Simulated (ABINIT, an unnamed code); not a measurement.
# Excitons of BaNaH6Ir (F-43m): kernels and approximations, part 2 of 2

Wanted: excitons and ε₂ of BaNaH6Ir (F-43m), with cost.

ABINIT 10.8.3 and the unnamed code; LDA and many-body steps on it, plane waves. Known limits of the many-body steps: not at the basis limit; no spin polarisation; d states lean on the start; no spin-orbit coupling; coarse k mesh; bindings not settled in the k mesh.

So far. Step 12 (Empty states on the mesh, 4×4×4 mesh, 42 bands): On this mesh the gap is 3.041 eV.

## 13. Denser, shifted k mesh (4×4×4)

This step: Bethe-Salpeter equation on LDA with a scissors shift, plane waves, norm-conserving pseudopotentials.

run.abi

```
acell 3*1.0 Angstrom
rprim 
  -0.000000000000 3.922549000000 3.922549000000
  3.922549000000 -0.000000000000 3.922549000000
  3.922549000000 3.922549000000 -0.000000000000
ntypat 4
znucl 11 56 1 77
natom 9
typat 1 2 3 3 3 3 3 3 4
xred 
  0.250000000000 0.250000000000 0.250000000000
  0.750000000000 0.750000000000 0.750000000000
  0.784973000000 0.215027000000 0.215027000000
  0.215027000000 0.784973000000 0.215027000000
  0.784973000000 0.784973000000 0.215027000000
  0.215027000000 0.784973000000 0.784973000000
  0.784973000000 0.215027000000 0.784973000000
  0.215027000000 0.215027000000 0.784973000000
  -0.000000000000 -0.000000000000 -0.000000000000
pp_dirpath "pseudos"
pseudos "Na.upf, Ba.upf, H.upf, Ir.upf"
ecut 38
ngkpt 4 4 4
nshiftk 1
shiftk 0.11 0.21 0.31
kptopt 3
chksymbreak 0
istwfk *1
occopt 1
irdwfk 1
optdriver 99
bs_calctype 1
mbpt_sciss 1.150 eV
bs_loband 13
nband 30
bs_exchange_term 1
bs_coulomb_term 21
bs_coupling 0
bs_algorithm 2
bs_freq_mesh 0 10 0.1 eV
zcut 0.15 eV
ecuteps 3
ecutwfn 19
inclvkb 2
mdf_epsinf 3.84
irdden 1
bs_haydock_niter 300
bs_haydock_tol -0.02 0
indata_prefix "in"
outdata_prefix "out"
tmpdata_prefix "tmp"
```

Command:

```bash
> OMP_NUM_THREADS=1 mpirun -n 4 abinit run.abi > log
```

This step gave:

```
direct gap of the transition levels : 4.218 eV
transitions in the window           : 5184
Coulomb term of one mesh cell       : 0.5393 eV
```

Mean over the three Cartesian directions of q; broadening 0.15 eV; transition window only. Limits: finite bands, cutoff and mesh; no spin polarisation; d states lean on the start; no spin-orbit coupling; exciton not shown settled in the k mesh. Table of ε₂ by photon energy; read off at these points:

```csv
photon energy (eV),BSE,no electron-hole interaction,"Kohn-Sham, no shift"
0.00,0,0,0
0.30,0.0067,0.0042,0.0075
0.50,0.0113,0.007,0.0126
0.80,0.0186,0.0114,0.0208
1.10,0.0267,0.0162,0.0299
1.40,0.0358,0.0213,0.0405
1.60,0.0428,0.0252,0.0488
1.90,0.0552,0.0316,0.0639
2.20,0.0710,0.0391,0.084
2.40,0.0843,0.0450,0.102
2.70,0.111,0.0555,0.142
3.00,0.150,0.0691,0.222
3.20,0.190,0.0806,0.348
3.50,0.298,0.104,0.778
3.80,0.601,0.140,1.32
4.10,1.69,0.208,2.04
4.30,2.75,0.310,2.58
4.60,3.35,0.666,3.62
4.90,4.90,1.35,4.53
5.10,5.61,1.54,5.05
5.20,5.75,1.91,5.68
5.40,5.21,2.41,6.08
5.70,5.59,3.43,6.11
5.90,6.71,4.35,6.44
6.20,7.85,4.76,8.55
6.40,8.39,5.93,7.09
6.50,7.95,6.09,6.55
6.80,5.43,6.13,5.02
7.00,4.44,6.23,3.48
7.30,3.06,8.50,2.56
7.60,2.18,6.79,2.55
7.80,2.07,6.13,2.80
8.10,2.21,3.79,3.25
8.40,2.59,2.64,3.04
8.60,2.68,2.58,2.97
8.90,2.25,2.70,3.46
9.20,2.31,3.22,2.73
9.50,2.56,3.10,2.11
9.70,2.24,2.96,1.80
10.00,1.80,3.42,1.19
```

## 14. Negative scissors

Edit run.abi of step 13 so:

```diff
@@ -22,6 +22,6 @@
 ecut 38
-ngkpt 4 4 4
+ngkpt 2 2 2
 nshiftk 1
-shiftk 0.11 0.21 0.31
-kptopt 3
+shiftk 0 0 0
+kptopt 1
 chksymbreak 0
@@ -32,18 +32,15 @@
 bs_calctype 1
-mbpt_sciss 1.150 eV
-bs_loband 13
-nband 30
+mbpt_sciss -3.0 eV
+bs_loband 16
+nband 23
 bs_exchange_term 1
-bs_coulomb_term 21
+bs_coulomb_term 11
 bs_coupling 0
-bs_algorithm 2
-bs_freq_mesh 0 10 0.1 eV
+bs_algorithm 1
+bs_freq_mesh 0 3 0.05 eV
 zcut 0.15 eV
-ecuteps 3
+ecuteps 3.6
 ecutwfn 19
 inclvkb 2
-mdf_epsinf 3.84
-irdden 1
-bs_haydock_niter 300
-bs_haydock_tol -0.02 0
+irdscr 1
 indata_prefix "in"
```

The run ended normally, though the input holds a fault or crude settings.

The fault put into this input: negative scissors.

## 15. The runs together

| run | mesh | transitions | broadening (eV) | direct gap (eV) | lowest state (eV) | binding (eV) | mesh cell's term (eV) | tallest peak (eV) | height |
| --- | --- | --- | --- | --- | --- | --- | --- | --- | --- |
| excitons | 2×2×2 | 504 | 0.15 | 4.170 | 3.002 | 1.169 | 1.011 | 5.70 | 16.2 |
| triplet (no exchange term) | 2×2×2 | 288 | 0.15 | 4.170 | 2.979 | 1.192 | 1.011 | - | - |
| beyond Tamm-Dancoff | 2×2×2 | 288 | 0.15 | 4.170 | 3.000 | 1.170 | 1.011 | 5.70 | 14.9 |
| model screening | 2×2×2 | 504 | 0.15 | 4.170 | - | - | 1.079 | 5.70 | 15.3 |
| denser, shifted k mesh (4×4×4) | 4×4×4 | 5184 | 0.15 | 4.218 | - | - | 0.539 | 6.40 | 8.39 |
| denser, shifted k mesh (4×4×4) | 4×4×4 | 5184 | 0.15 | 4.218 | - | - | 0.539 | 6.40 | 8.39 |

## 16. Results

- excitons: lowest state 3.002 eV (not settled in the k mesh)
- triplet (no exchange term): lowest state 2.979 eV (not settled in the k mesh)
- beyond Tamm-Dancoff: lowest state 3.000 eV (not settled in the k mesh)
- model screening: tallest peak 5.7 eV
- denser, shifted k mesh (4×4×4): tallest peak 6.4 eV
- denser, shifted k mesh (4×4×4): tallest peak 6.4 eV

In words: On the 2×2×2 mesh the lowest exciton lies at 3.002 eV, 1.169 eV below the direct gap; one cell of the mesh carries a screened Coulomb term of 1.01 eV, so this binding is not shown settled. That state is dark or weak; the first strong one lies at 3.586 eV. Bindings below are those of the lowest state. Triplet (no exchange term), against «excitons (2×2×2)»: the lowest state moves by −0.023 eV (keys changed: bs_loband, nband, bs_exchange_term and bs_freq_mesh). Triplets are dark. Beyond Tamm-Dancoff, against «excitons (2×2×2)»: the lowest state stays within 0.01 eV (keys changed: bs_loband, nband, bs_coupling and bs_freq_mesh). Model screening, against «excitons (2×2×2)»: the tallest peak stays (keys changed: bs_coulomb_term, bs_algorithm, irdscr, mdf_epsinf, irdden, bs_haydock_niter and bs_haydock_tol). Denser, shifted k mesh (4×4×4), against «model screening (2×2×2)»: the tallest peak goes from 5.70 eV to 6.40 eV (keys changed: ngkpt, shiftk, kptopt, nband, ecuteps and the band window). Denser, shifted k mesh (4×4×4), against «denser, shifted k mesh (4×4×4)»: the tallest peak stays. For «beyond Tamm-Dancoff» the program prints the energy to 0.01 eV alone, so further digits and smaller shifts mean nothing. A rigid shift treats all transitions alike. In the G0W0 table the openings from the upper filled bands to the empty bands at the same k run from +0.98 to +1.47 eV (median +1.22), where the shift is +1.15 eV, so peaks stand off by such differences. Lines within a few meV of each other can be one level split by numerical noise, or distinct levels. Screening is static and electronic alone, and only transitions inside the band window count. The 2×2×2 mesh is coarse for this cell, which bears on the long-range parts of exchange and screening. The runs have no spin polarisation. For a closed low-spin shell that is the natural state; where a d or f shell is open it is a constraint, and the gap is then not the crystal's own. With d states at the gap, one-shot GW leans hard on its start. The many-body steps are scalar-relativistic: spin-orbit coupling is not in them.

[Paths, hosts, dates, memory and timing lines, banners, echoed tables and standing remarks are left out of the program output.]

[Logs are printed without paths, hosts, clocks, repeated set-up lines and the standing remarks that a program may print on its own settings, such as how far it seeks lower states.]

[Runs of the session that timed out or met a known fault of the program may be left out.]

[Hosts, paths, dates, database ids (printed as entryN), source tags and the programs' standing remarks are cut or masked in the printed files.]

[G0W0 gaps are taken among the corrected bands and points alone; a level outside them can change the order at an edge.]

[Where the unnamed code stands beside ABINIT at settings called matched, ABINIT's density can come from a denser mesh and the files from another edition; pairs whose starting gaps differed by over 0.03 eV were left out, so agreement reads better than it is.]
